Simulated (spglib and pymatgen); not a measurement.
# EuZrF$_{6}$: one structure

```cif
data_Eu4F24Zr4
_chemical_formula_sum 'Eu4 Zr4 F24'
_space_group_name_H-M_alt 'Cmme'
_space_group_IT_number 67
_space_group_name_Hall '-C 2a 2'
_cell_length_a 7.53123
_cell_length_b 10.96638
_cell_length_c 5.32825
_cell_angle_alpha 90.000
_cell_angle_beta 90.000
_cell_angle_gamma 90.000
loop_
_space_group_symop_operation_xyz
  'x, y, z'
  '-x, -y, -z'
  '-x+1/2, -y, z'
  'x+1/2, y, -z'
  'x, -y, -z'
  '-x, y, z'
  '-x+1/2, y, -z'
  'x+1/2, -y, z'
  'x+1/2, y+1/2, z'
  '-x+1/2, -y+1/2, -z'
  '-x, -y+1/2, z'
  'x, y+1/2, -z'
  'x+1/2, -y+1/2, -z'
  '-x+1/2, y+1/2, z'
  '-x, y+1/2, -z'
  'x, -y+1/2, z'
loop_
_atom_site_label
_atom_site_type_symbol
_atom_site_symmetry_multiplicity
_atom_site_Wyckoff_symbol
_atom_site_fract_x
_atom_site_fract_y
_atom_site_fract_z
_atom_site_occupancy
Eu1 Eu 4 g 0.00000 0.25000 0.54658 1
Zr1 Zr 4 a 0.25000 0.00000 0.00000 1
F1 F 16 o 0.18861 0.12864 0.26195 1
F2 F 8 m 0.00000 0.57569 0.15540 1
```

**Question.** With the formal charges Eu +2, Zr +4, F -1, give the electrostatic site potentials and the Ewald energy per formula unit.

**Answer.** Ewald energy -128.65 eV per EuZrF6 (-12413 kJ/mol). Potentials: Eu (4g) -19.74 V, Zr (4a) -36.72 V, F (16o) 11.19 V, F (8m) 13.08 V (zero of potential: the cell average). This is the point-charge term alone, without repulsion, polarisation or covalency.

The structure is the DFT-relaxed one (GGA, GGA+U or r2SCAN) of Materials Project entry mp-1212698. (spglib and pymatgen; tolerance 0.01 Å.)
